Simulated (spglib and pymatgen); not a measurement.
Space group P-6m2 (No. 187); a = b = 4.211 Å, c = 4.244 Å, α = β = 90.00°, γ = 120.00°

| atom | site | symmetry | x | y | z |
|---|---|---|---|---|---|
| Nd | 1a | -6m2 | 0.0000 | 0.0000 | 0.0000 |
| Al | 1f | -6m2 | 0.6667 | 0.3333 | 0.5000 |
| Si | 1d | -6m2 | 0.3333 | 0.6667 | 0.5000 |

Q: What layers does a cut along (110) meet, and what is the surface unit cell?

A: Surface mesh 4.244 Å × 7.293 Å, angle 90.0°, area 30.95 Å². The stacking repeats (up to a lateral shift) every 2.105 Å. Layers (atoms within 0.1 Å grouped), per mesh:

```csv
layer,height (Å),atoms,gap to next (Å)
1,0.00,Al Si Nd,2.11
```

Coordinates from mp-1220155 of the Materials Project (computed, not measured). By spglib and pymatgen, symprec 0.01 Å.
